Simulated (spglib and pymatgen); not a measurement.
# TmPt structure problem

Space group Pnma (No. 62); a = 6.847 Å, b = 4.480 Å, c = 5.466 Å, α = β = γ = 90.00°

```json
[
 {"atom": "Tm", "site": "4c", "symmetry": ".m.", "x": "0.1819", "y": "0.2500", "z": "0.1414"},
 {"atom": "Pt", "site": "4c", "symmetry": ".m.", "x": "0.0434", "y": "0.2500", "z": "0.6565"}
]
```

Compute the powder pattern for Cu Kα radiation (λ = 1.54184 Å).

Simulated powder pattern, Cu Kα, λ = 1.54184 Å (kinematic, ideal powder, no thermal factors, no anomalous dispersion; the 30 strongest lines at most, above 1 %, up to 2θ = 90°):

```
2θ (°)  d (Å)  I/Imax (%)    hkl
------  -----  ----------  -----
20.79   4.272          14  (101)
28.88   3.092          18  (111)
32.77   2.733         8.1  (002)
32.93   2.720          70  (210)
35.36   2.538          44  (102)
36.91   2.435         100  (211)
40.26   2.240          52  (020)
40.86   2.208          88  (112)
42.94   2.106          20  (301)
47.71   1.906          11  (311)
51.93   1.761         5.5  (103)
54.65   1.679          26  (122)
56.32   1.634          22  (401)
60.32   1.534          15  (321)
65.55   1.424          14  (303)
67.68   1.384         5.1  (123)
68.56   1.369         8.7  (230)
68.68   1.367         7.1  (004)
69.23   1.357          11  (313)
70.99   1.328          15  (231)
71.48   1.320          22  (421)
73.59   1.287          16  (132)
73.80   1.284         7.1  (114)
74.50   1.274         7.0  (511)
78.29   1.221         8.2  (214)
79.81   1.202          17  (323)
81.50   1.181         6.6  (512)
82.73   1.167         8.7  (024)
87.00   1.120         6.1  (040)
88.39   1.106         7.3  (610)
```

Coordinates from mp-1025409 of the Materials Project (computed, not measured). By spglib and pymatgen, symprec 0.01 Å.
